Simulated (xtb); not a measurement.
xtb input:

```bash
xtb mol.xyz --gfn 1 --sp --chrg 0 --uhf 0
```
mol.xyz:
```
11

F      2.00227557     0.56297904     0.20717818
C      0.70143889     0.27761362     0.08660147
C     -0.31966721     1.10845333     0.17595132
C     -1.57362914     0.31491680    -0.03071543
O     -1.14134180    -1.04171331    -0.24382719
C      0.27699489    -1.12998021    -0.18202879
H     -0.28214297     2.16986009     0.36313685
H     -2.14569109     0.64937507    -0.90382023
H     -2.24052591     0.34543763     0.83862131
H      0.68141310    -1.50960756    -1.12846102
H      0.58637662    -1.81419128     0.61768561
```

Q: What final total energy does it print?

A: -20.96900 Eh (GFN1-xTB).
